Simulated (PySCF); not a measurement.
Gas-phase reaction: Ga2H6 + CH4 + C5H8 (cyclic) = 2 Ga(CH3)3

Computed with PySCF and rigid-rotor harmonic-oscillator thermochemistry at 1 bar. † marks an energy on the PBE0/def2-TZVP geometry and frequencies; other levels use their own. MP2 freezes the core. 6-31G* has spherical d functions here. All species are closed-shell singlets. B3LYP is the form with VWN-RPA correlation. Ga: all electrons, no relativistic terms. Ga2H6: computed as isolated molecules; such fragments, hydroxides, amides, oligomers or adducts are transient or little studied in the gas. MP2 isn't extrapolated to the basis-set limit.

MP2/def2-TZVPP† gives ΔH°(298 K) = -194 kJ.

What do PBE0/def2-TZVP, B3LYP/6-31G*, r2SCAN/def2-TZVP† give?

PBE0/def2-TZVP: -162 kJ; B3LYP/6-31G*: -154 kJ; r2SCAN/def2-TZVP†: -161 kJ. For scale, ΔH°(298 K) is -194 kJ at this level, -166 kJ at ωB97M-V/def2-TZVP†, and runs from -194 to -117 kJ over the 17 levels computed.
